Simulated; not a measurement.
# KNbTe3 (built on the sites of a database entry of KNbO3): relaxing the cell for a phonon run, part 2 of 2

Aim: bring KNbTe3 (built on the sites of a database entry of KNbO3) to small forces and stress, as phonons need.

DFT PBEsol, scalar-relativistic, plane waves, PAW.

So far. Step 2 (A coarse first look): The coarse mesh shows no gap and a pressure of 106.0 GPa.

The structure was built from a prototype and need not be the compound's stable phase.

## Step 4: Bringing the structure to rest (continued)

Valence density in the ac plane at fractional y = 0.500, with atoms of Nb and Te within 0.2 Å of it. It is the smooth field of the valence electrons, not physical close to the nuclei.

Ten steps, logarithmic in the rise over the least value, from '0' (0 e/Å³) to '9' (14 e/Å³), each cell a mean:
```
000123566421000
000012343321000
000012333211000
111112455321111
221124677521122
433225777632234
864325777632357
985323566422369
985322343212369
753211111111246
332111111111123
211111222211112
100112454321000
000124688531000
000124899731000
000124899631000
```
Columns run along a (5.3 Å), rows up along c (5.7 Å). Atoms in or near the plane, at fractional coordinates: Nb at (0.50, 0.62), Te at (0.50, 0.06), Te at (0.00, 0.49).

ELF in the ac plane at fractional y = 0.500, with atoms of Nb and Te within 0.2 Å of it. It is the smooth field of the valence electrons, not physical close to the nuclei.

Values, 16 rows by 15 columns, each cell a mean:
```
0.02 0.05 0.23 0.54 0.68 0.55 0.41 0.29 0.33 0.48 0.63 0.65 0.41 0.13 0.03
0.06 0.07 0.16 0.39 0.62 0.65 0.57 0.52 0.53 0.60 0.66 0.54 0.27 0.10 0.06
0.26 0.22 0.19 0.25 0.37 0.43 0.42 0.40 0.41 0.43 0.42 0.32 0.21 0.19 0.24
0.57 0.51 0.39 0.24 0.17 0.22 0.38 0.48 0.46 0.31 0.18 0.19 0.30 0.45 0.55
0.61 0.64 0.61 0.38 0.16 0.39 0.70 0.70 0.72 0.62 0.22 0.23 0.51 0.64 0.63
0.45 0.51 0.62 0.54 0.24 0.58 0.71 0.35 0.51 0.75 0.35 0.35 0.62 0.57 0.47
0.13 0.29 0.51 0.59 0.32 0.52 0.72 0.51 0.61 0.71 0.33 0.46 0.59 0.43 0.19
0.03 0.12 0.44 0.59 0.37 0.31 0.63 0.75 0.73 0.50 0.25 0.52 0.55 0.30 0.03
0.03 0.17 0.45 0.58 0.39 0.16 0.27 0.42 0.37 0.19 0.22 0.52 0.54 0.34 0.07
0.26 0.40 0.53 0.55 0.32 0.14 0.13 0.15 0.14 0.13 0.20 0.44 0.56 0.49 0.33
0.58 0.61 0.60 0.41 0.20 0.24 0.38 0.45 0.43 0.32 0.19 0.27 0.52 0.62 0.59
0.74 0.68 0.44 0.21 0.25 0.52 0.64 0.66 0.66 0.61 0.39 0.20 0.29 0.57 0.72
0.57 0.40 0.20 0.22 0.47 0.59 0.54 0.48 0.50 0.57 0.57 0.35 0.18 0.27 0.50
0.21 0.14 0.15 0.38 0.60 0.52 0.30 0.14 0.18 0.42 0.57 0.54 0.25 0.12 0.17
0.05 0.07 0.22 0.54 0.61 0.45 0.13 0.01 0.03 0.27 0.54 0.63 0.40 0.13 0.05
0.02 0.06 0.28 0.60 0.63 0.46 0.17 0.03 0.06 0.31 0.54 0.66 0.47 0.15 0.03
```
Columns run along a (5.3 Å), rows up along c (5.7 Å). Atoms in or near the plane, at fractional coordinates: Nb at (0.50, 0.62), Te at (0.50, 0.06), Te at (0.00, 0.49).

In this step the volume went from 32.38 to 32.59 Å³/atom.

## Step 5: Tight relaxation

Phonons need a cell at rest on their own settings, so the relaxation is repeated with tight tolerances on forces and stress, using the mesh and the filling of the phonon run that follows.

Contents of input.yaml:

```yaml
crystal:
  lattice:
    - [5.3376177407, 0.0, 0.0]
    - [0.0, 5.3376177407, 0.0]
    - [0.0, 0.0, 5.7194739869]
  atoms:
    - { symbol: K, position: [0.0, 0.0, -0.0260570178] }
    - { symbol: Nb, position: [0.5, 0.5, 0.6196100223] }
    - { symbol: Te, position: [0.5, 0.5, 0.0612296713] }
    - { symbol: Te, position: [0.5, 0.0, 0.4936086621] }
    - { symbol: Te, position: [0.0, 0.5, 0.4936086621] }
kpoints:
  mp_grid: { grid: [8, 8, 6] }
hamiltonian:
  xc: pbesol
scf:
  occupations: { method: methfessel_paxton, width: 0.2 }
output:
  forces: true
  stress: true
  eigenvalues: true
relax:
  adjacent_minimum: "off"
  f_tol: 0.001
  max_steps: 60
  cell: { stress_tol: 0.01 }
```

Started as:

```bash
> dft run input.yaml --threads 8 --pin off --max-ram 14336MiB --backend cpu --events-out ev --progress --plain --runs-dir out
```

Numbers of over 12 decimals in the logs are rounded to 6 here.

The log of the run:

```text
[...]
Crystal: 5 atoms, lattice volume = 162.949 Å³
Basis set: ecut = 420 eV, 3139 PW (Γ), exchange–correlation on 72×72×80 points (8 copies of the dense FFT grid, shifted against one another)
Bands: 42, of which v1, the nominal top of the filled ones, is band 35 counted from 1 (34 counted from 0)
Symmetry: 8 space group operations
[...]
k-points: 60 of 384 (time reversal used)
[...]
--- Relaxed structure (6 steps of the walk, 6 accepted, 1 SCFs on fresh bases) ---
[...]
cell:  # Å, volume = 163.2593 Å³
    - [5.330132, 0, 0]
    - [0, 5.330132, 0.0]
    - [0, 0.0, 5.746481]
  atoms:
    - { symbol: K, position: [0, 0, -0.026043] }
    - { symbol: Nb, position: [0.5, 0.5, 0.620727] }
    - { symbol: Te, position: [0.5, 0.5, 0.060110] }
    - { symbol: Te, position: [0.5, 0, 0.493603] }
    - { symbol: Te, position: [0, 0.5, 0.493603] }
[key lines of the parts left out:]
SCF converged after 6 iterations
Free energy (F): -26717.867939 eV
Fermi energy:    8.205851 eV
P = ⅓ Tr σ = -0.0013 GPa (-0.013 kbar)
```

Elapsed: 64 s, on 8 threads of Arm Neoverse N1, shared host; peak memory 0.88 GiB; 8.3 min of CPU time.

The steps of the relaxation:

| step | energy less that of the first step (eV) | largest force component (eV/Å) | pressure (GPa) | volume (Å³) |
| --- | --- | --- | --- | --- |
| 1 | 0.0000 | 0.0135 | 0.00 | 162.95 |
| 2 | 0.0000 | 0.0017 | 0.00 | 162.97 |
| 3 | 0.0000 | 0.0018 | 0.00 | 162.99 |
| 4 | 0.0000 | 0.0089 | 0.00 | 163.10 |
| 5 | 0.0000 | 0.0049 | 0.00 | 163.19 |
| 6 | 0.0000 | 0.0006 | 0.00 | 163.26 |
| 7* | -0.0001 | 0.0006 | 0.00 | 163.26 |

Relaxation steps marked * repeat the geometry before them on a plane-wave basis chosen anew for their cell, so energy and pressure can jump there.

Forces are held to the 8 operations that the run works with; a distortion that breaks them can't arise in this run.

| conventional cell, symmetrised | before | after | change |
| --- | --- | --- | --- |
| a (Å) | 5.338 | 5.330 | -0.1 % |
| b (Å) | 5.338 | 5.330 | -0.1 % |
| c (Å) | 5.719 | 5.746 | +0.5 % |
| volume (Å³/atom) | 32.59 | 32.65 | +0.2 % |

The relaxed structure:

```xyz
5
Lattice="5.3301 0.0000 0.0000 0.0000 5.3301 0.0000 0.0000 0.0000 5.7465" Properties=species:S:1:pos:R:3 pbc="T T T"
K     0.0000    0.0000   -0.1497
Nb    2.6651    2.6651    3.5670
Te    2.6651    2.6651    0.3454
Te    2.6651    0.0000    2.8365
Te    0.0000    2.6651    2.8365
```

This step gave:

```
pressure        : -0.001325 GPa
volume per atom : 32.65 Å³
```

The largest force component left is 0.62 meV/Å and the pressure is -0.001 GPa, within the tolerances set. The cell now holds 32.65 Å³/atom.

## Step 6: Summary of results

```json
{"space group after relaxation (within 0.01 Å)": "P4mm", "lattice constant a": "5.330 Å", "lattice constant b": "5.330 Å", "lattice constant c": "5.746 Å", "volume per atom": "32.7 Å³"}
```

**Reading.** The largest force component left is 0.62 meV/Å and the pressure is -0.001 GPa, within the tolerances set. The cell now holds 32.65 Å³/atom. The relaxation keeps the symmetry of its start, so it says nothing on stability against lower symmetry. Spin-orbit coupling is left out, which can matter for the heavy elements here. The starting cell was built on a prototype and not taken from a measurement, so the phase need not exist.

[Logs are printed without paths, hosts, clocks, repeated set-up lines and the standing remarks that a program may print on its own settings, such as how far it seeks lower states.]

[Hosts, paths, dates, database ids (printed as entryN), source tags and the programs' standing remarks are cut or masked in the printed files.]
